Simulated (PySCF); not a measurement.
Gas-phase reaction: 2 H + 3 (CH3)2Si ⇌ 2 CH3SiH + Si(CH3)4

Method: PySCF energies (xtb for GFN2) plus ideal-gas RRHO corrections (1 bar). † marks an energy on the PBE0/def2-TZVP geometry and frequencies; other levels use their own. MP2 and CCSD(T) freeze the core. 6-31G* has spherical d functions here. Open shells (unrestricted): H (multiplicity 2); the rest are closed-shell singlets. GFN2 has no spin-polarisation term. B3LYP is the form with VWN-RPA correlation. (CH3)2Si, CH3SiH: computed as isolated molecules; such fragments, hydroxides, amides, oligomers or adducts are transient or little studied in the gas. MP2 isn't extrapolated to the basis-set limit. CCSD(T) isn't extrapolated to the basis-set limit.

| level | ΔH°(298 K), kJ |
|---|---|
| B3LYP/def2-TZVP† | -659 |
| CCSD(T)/def2-SVP† | [?] |
| GFN2-xTB | -699 |
| HF/6-31G* | -566 |
| MP2/def2-SVP† | -637 |
| MP2/def2-TZVPP† | [?] |
| PBE/def2-SVP | -634 |
| PBE/def2-TZVP† | [?] |
| PBE0/def2-TZVP | -651 |
| r2SCAN/def2-TZVP† | [?] |

Q: Complete the blanks.

A: 
- CCSD(T)/def2-SVP†, ΔH°(298 K), kJ: -647
- MP2/def2-TZVPP†, ΔH°(298 K), kJ: -653
- PBE/def2-TZVP†, ΔH°(298 K), kJ: -633
- r2SCAN/def2-TZVP†, ΔH°(298 K), kJ: -668
